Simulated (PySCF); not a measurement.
Gas-phase reaction: (CH₃)₂SiH₂ → ethylsilane

Method: PySCF energies (xtb for GFN2) plus ideal-gas RRHO corrections (1 bar). † marks an energy on the PBE0/def2-TZVP geometry and frequencies; other levels use their own. MP2 freezes the core. 6-31G* has spherical d functions here. All species are closed-shell singlets. MP2 isn't extrapolated to the basis-set limit; its ΔH°(298 K) is 40.1 kJ in def2-SVP and 52.6 kJ in def2-TZVPP. The harmonic model lacks anharmonicity and excited electronic states, which grow with temperature; levels with a mode under 35 cm⁻¹ are left out. Internal rotation in (CH₃)₂SiH₂, ethylsilane is treated as a harmonic vibration of one conformer, which makes the entropy rough.

| level | ΔE electronic, kJ | ΔH°(298 K), kJ | ΔS°(298 K), J/K | ΔG°(1800 K), kJ |
|---|---|---|---|---|
| GFN2-xTB | -14 | -17 | -3 | -8 |
| HF/6-31G* | 43 | 42 | 0 | 48 |
| MP2/def2-TZVPP† | 54 | 53 | 1 | 56 |
| PBE0/def2-QZVP† | 54 | 53 | 1 | 56 |
| PBE0/def2-SVP† | 46 | 44 | 1 | 48 |
| ωB97X-V/def2-TZVP† | 51 | 50 | 1 | 53 |
ΔH° is lowest at GFN2-xTB and highest at MP2/def2-TZVPP†. No reference value is set beside these.
